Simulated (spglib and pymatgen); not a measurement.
The cell below is in an arbitrary setting: basis, origin, orientation and order of atoms are not standard.

```
PtPb2
1.0
    1.23884    -0.41625     5.66314
    1.41207     4.29930     8.95421
   -4.21106    -0.74082     3.84910
Pb Pt
4 2
Direct
  0.60232   0.77758   0.28206
  0.74496   0.45626   0.96074
  0.78100   0.09890   0.96074
  0.92364   0.77758   0.63942
  0.01298   0.27758   0.46074
  0.51298   0.27758   0.46074
```

**Question.** Find the space group, the conventional cell and the occupied Wyckoff positions.

**Answer.** Tetragonal, point group 4/mmm, Pearson symbol tI12; the primitive cell holds 6 atoms. Sites, in one of the equivalent choices of origin:

Space group I4/mcm (No. 140); a = b = 7.022 Å, c = 5.812 Å, α = β = γ = 90.00°

| atom | site | symmetry | x | y | z |
|---|---|---|---|---|---|
| Pt | 4a | 422 | 0.0000 | 0.0000 | 0.2500 |
| Pb | 8h | m.2m | 0.1607 | 0.3393 | 0.0000 |

The structure is the DFT-relaxed one (GGA, GGA+U or r2SCAN) of Materials Project entry mp-21318. (spglib and pymatgen; tolerance 0.01 Å.)
